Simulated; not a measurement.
Dissociation curve of SiH (cation, charge +1), singlet.

Computed with: RHF/cc-pVTZ; UHF/cc-pVTZ; NEVPT2 = SC NEVPT2 on CASSCF(4,5)/cc-pVTZ, frozen core; RCCSD = CCSD on RHF/cc-pVTZ, frozen core.

Energies are in mEh, each relative to the lowest point of its own curve near equilibrium.

| R / Å | RHF | UHF | NEVPT2 | RCCSD |
|---|---|---|---|---|
| 1.23 | 36.5 | 36.1 | 38.2 | 37.1 |
| 1.31 | 15.8 | 15.6 | 17.3 | 16.6 |
| 1.38 | 5.6 | 5.4 | 6.7 | 6.2 |
| 1.42 | 2.3 | 2.2 | 3.1 | 2.8 |
| 1.45 | 0.8 | 0.7 | 1.4 | 1.1 |
| 1.52 | 0.0 | 0.0 | 0.0 | 0.0 |
| 1.57 | 1.4 | 1.4 | 0.8 | 1.0 |
| 1.63 | 4.7 | 4.7 | … | 3.7 |
| 1.64 | 5.4 | 5.4 | 3.9 | 4.3 |
| 1.77 | 17.2 | 17.3 | 13.5 | 14.5 |
| 1.84 | 25.1 | 25.2 | 20.0 | 21.4 |
| 2.06 | 53.5 | 53.1 | 42.6 | 45.1 |
| 2.29 | 84.4 | 71.2 | 65.2 | 69.0 |
| 2.51 | 112.4 | 79.3 | 83.0 | 88.3 |
| 2.74 | 138.9 | … | 96.8 | — |
| 3.00 | 165.0 | … | 107.0 | — |
| 3.33 | 192.3 | 86.9 | 113.9 | — |
| 3.79 | … | 87.6 | — | — |
| 4.18 | 237.9 | … | — | — |
| 4.59 | 250.9 | 88.1 | — | — |
| 5.35 | … | 88.3 | — | — |
| 6.00 | 272.3 | 88.3 | — | — |

Question: Complete the blanks.

Answer: 
- 1.63, NEVPT2: 3.3
- 2.74, UHF: 83.5
- 3.00, UHF: 85.8
- 3.79, RHF: 220.7
- 4.18, UHF: 88.0
- 5.35, RHF: 265.5

A dash means that the run gave no value there, or that the column was ended at a point which the program doubted or which failed a test of continuity chosen for this set; such a test can also cut sound points.

The restricted form behind RHF keeps the bonding electrons paired and can't separate into open-shell fragments. The unrestricted determinant behind UHF is spin-contaminated at 1.23 to 1.64, 2.06 to 6.00 Å (<S²> up to 1.0, against 0.00 for a pure singlet). The T1 diagnostic of CCSD on the restricted reference of RCCSD exceeds 0.045 at 3.00 to 6.00 Å.
